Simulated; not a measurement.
Mean-square displacements in composition Li3Si, cell Li48Si16, held well above this temperature first, held near 10 GPa [in the run: mean temperature 1254 K (target 1250 K); density 1.54 g/cm³, volume -22 % from the start cell's; mean pressure 10.6 GPa against a target of 10; one k-point, which a denser mesh shifts by 0.0 GPa in pressure and 0.04 eV/Å in forces], at 1254 K. Level of theory: PBE (plane waves, PAW).

```tsv
t (ps)	MSD Li (Å²)	MSD Si (Å²)
0.021	0.159	0.047
0.032	0.289	0.094
0.046	0.422	0.169
0.069	0.515	0.272
0.102	0.670	0.381
0.150	0.859	0.469
0.221	1.10	0.577
0.326	1.42	0.728
0.478	1.89	0.943
0.702	2.61	1.25
1.032	3.62	1.69
1.516	5.33	2.28
2.228	7.59	3.20
```

Task: Which species diffuse, and with what coefficients (D = slope/6 at long times)?

Result: All species diffuse (liquid). D(Si) is roughly 2.0 × 10⁻⁵ cm²/s (± 18 % between four groups of atoms; the run of 4.5 ps is short for it). D(Li) = 5.4 × 10⁻⁵ cm²/s (± 18 % between four groups of atoms) (1 Å²/ps = 10⁻⁴ cm²/s; fit over 20 to 60 % of the run; no finite-size correction, which would raise a liquid's D by some tens of per cent).
